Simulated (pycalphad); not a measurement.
CALPHAD calculation (pycalphad, COST 507 light-alloy database (1999)), 1 atm. These are 1990s assessments: newer ones move some temperatures and phases. Diffusion is slow at the low end, where real alloys seldom reach equilibrium.

## Li-52.65Al (at.%): equilibrium cooling sequence

```json
[
 {"T (K)": "976.5", "phases above": "LIQUID", "phases below": "ALLI + LIQUID"},
 {"T (K)": "936.6", "phases above": "ALLI + LIQUID", "phases below": "ALLI"},
 {"T (K)": "421.4", "phases above": "ALLI", "phases below": "ALLI + FCC_A1"}
]
```

Changes were sought between steps of 50 K, so a narrower field can be missed.

Database names, with the compositions (at.%) that they take in these runs: ALLI: Al 52 Li 47. FCC_A1 is fcc.
